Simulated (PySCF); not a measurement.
Br3Si, SMILES Br[Si](Br)Br, multiplicity 2. Atoms are numbered in the order given.

```xyz
4

Br     1.8196     1.0505    -0.0856
Si     0.0000     0.0000     0.6420
Br     0.0000    -2.1011    -0.0856
Br    -1.8196     1.0505    -0.0856
```
Charge 0, spin multiplicity 2.

Coordinates come from a PBE0-D3(BJ)/def2-SVP optimisation. The isomer is the one that the SMILES or the coordinates give; other isomers of the formula were not compared.

The numbers are results of PBE/def2-TZVP (PySCF), not measurements.

ESP charges are fitted to the potential on shells at 1.4 to 2.0 van der Waals radii. Atomic charges (e):

```csv
atom,meta-Löwdin,ESP fit,Mulliken spin
Br1,-0.17,-0.03,0.12
Si2,0.52,0.08,0.65
Br3,-0.17,-0.02,0.12
Br4,-0.17,-0.03,0.12
```

**Question.** Give the Mayer and Wiberg (Löwdin basis) orders of the bonds. (An estimate is asked for; the answer gives what the named calculation found.)

**Answer.** 
| bond | Mayer | Wiberg |
|---|---|---|
| Br1–Si2 | 1.22 | 1.90 |
| Si2–Br3 | 1.22 | 1.90 |
| Si2–Br4 | 1.22 | 1.90 |
